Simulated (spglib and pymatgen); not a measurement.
```
BaTl2
1.0
    5.29411     0.00000     0.00000
   -2.64706     4.58483     0.00000
    0.00000     0.00000     8.62834
Ba Tl
2 4
Direct
  0.00000   0.00000   0.25000
  0.00000   0.00000   0.75000
  0.33333   0.66667   0.45373
  0.66667   0.33333   0.54627
  0.66667   0.33333   0.95373
  0.33333   0.66667   0.04627
```

Give the reciprocal lattice vectors (with 2π) and the volume of the Brillouin zone.

rows in 1/Å:
```
1.1868  0.6852  0.0000
0.0000  1.3704  0.0000
0.0000  0.0000  0.7282
```

Zone volume 1.184 Å⁻³.

How many irreducible k-points remain of a Γ-centred 5×5×3 mesh, with time reversal?

10 of 75.

Give a standard band path and its points in this reciprocal basis.

This is not unique; one that fits is the path of Hinuma et al. (seekpath, lattice type hP2): Γ–M, M–K, K–Γ, Γ–A, A–L, L–H, H–A, L–M, H–K.

```csv
point,k1,k2,k3
Γ,0.0000,0.0000,0.0000
M,0.5000,0.0000,0.0000
K,0.3333,0.3333,0.0000
A,0.0000,0.0000,0.5000
L,0.5000,0.0000,0.5000
H,0.3333,0.3333,0.5000
```

Structure: Materials Project mp-30434, relaxed with DFT. (spglib and pymatgen; tolerance 0.01 Å.)
